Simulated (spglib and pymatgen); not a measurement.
```cif
data_Al4Pd8
_chemical_formula_sum 'Al4 Pd8'
_space_group_name_H-M_alt 'Pnma'
_space_group_IT_number 62
_space_group_name_Hall '-P 2ac 2n'
_cell_length_a 5.41976
_cell_length_b 4.07169
_cell_length_c 7.81287
_cell_angle_alpha 90.000
_cell_angle_beta 90.000
_cell_angle_gamma 90.000
loop_
_space_group_symop_operation_xyz
  'x, y, z'
  '-x, -y, -z'
  '-x+1/2, -y, z+1/2'
  'x+1/2, y, -z+1/2'
  'x+1/2, -y+1/2, -z+1/2'
  '-x+1/2, y+1/2, z+1/2'
  '-x, y+1/2, -z'
  'x, -y+1/2, z'
loop_
_atom_site_label
_atom_site_type_symbol
_atom_site_symmetry_multiplicity
_atom_site_Wyckoff_symbol
_atom_site_fract_x
_atom_site_fract_y
_atom_site_fract_z
_atom_site_occupancy
Al1 Al 4 c 0.19460 0.25000 0.10513 1
Pd1 Pd 4 c 0.04255 0.25000 0.78824 1
Pd2 Pd 4 c 0.16579 0.25000 0.43387 1
```

### Question
Do the factor-group analysis of the Γ-point phonons.

### Answer
Point group mmm, 12 atoms in the primitive cell, 36 modes. Γ = 6Ag + 3B1g + 6B2g + 3B3g + 3Au + 6B1u + 3B2u + 6B3u. Acoustic: B1u + B2u + B3u. IR active: 5B1u + 2B2u + 5B3u. Raman active: 6Ag + 3B1g + 6B2g + 3B3g. Silent: 3Au. (Labels as in phonopy's character tables, standard setting.)

Structure: Materials Project mp-2824, relaxed with DFT. (spglib and pymatgen; tolerance 0.01 Å.)
